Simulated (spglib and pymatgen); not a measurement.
Total pair distribution g(r) of the ideal crystal, all pairs weighted alike, broadened by a Gaussian of σ = 0.08 Å:

```
r (Å)  g(r)
-----  ----
2.6    0.00
2.7    0.07
2.8    0.75
2.9    2.45
3.0    3.60
3.1    3.93
3.2    2.41
3.3    1.05
3.4    1.10
3.5    1.24
3.6    1.06
3.7    0.59
3.8    0.67
3.9    1.57
4.0    1.45
4.1    1.19
4.2    1.57
4.3    0.94
4.4    0.40
4.5    0.43
4.6    0.22
4.7    0.03
4.8    0.03
4.9    0.30
5.0    0.76
5.1    0.65
5.2    0.70
5.3    0.75
5.4    0.81
5.5    1.13
5.6    1.69
5.7    2.09
5.8    2.13
5.9    1.98
6.0    1.29
```

Problem. Which structure gives this pair distribution?
(A) LaRh3, R-3m, hexagonal axes (No. 166), a = b = 5.3213 Å, c = 26.5863 Å, α = β = 90.00°, γ = 120.00°
(B) LaRh, Cmcm (No. 63), a = 3.9652 Å, b = 11.4845 Å, c = 4.1476 Å, α = β = γ = 90.00°
(C) SiRh, P2₁3 (No. 198), a = b = c = 4.6861 Å, α = β = γ = 90.00°
(D) La3Rh2, R-3, hexagonal axes (No. 148), a = b = 8.9527 Å, c = 17.1864 Å, α = β = 90.00°, γ = 120.00°

Solution. D, La3Rh2, R-3, hexagonal axes (No. 148), a = b = 8.9527 Å, c = 17.1864 Å, α = β = 90.00°, γ = 120.00°

Other candidates: SiRh, DFT-relaxed, Materials Project mp-1483; LaRh3, DFT-relaxed, Materials Project mp-569100; LaRh, DFT-relaxed, Materials Project mp-1002107.

Coordinates from mp-1104495 of the Materials Project (computed, not measured). (spglib and pymatgen; tolerance 0.01 Å.)
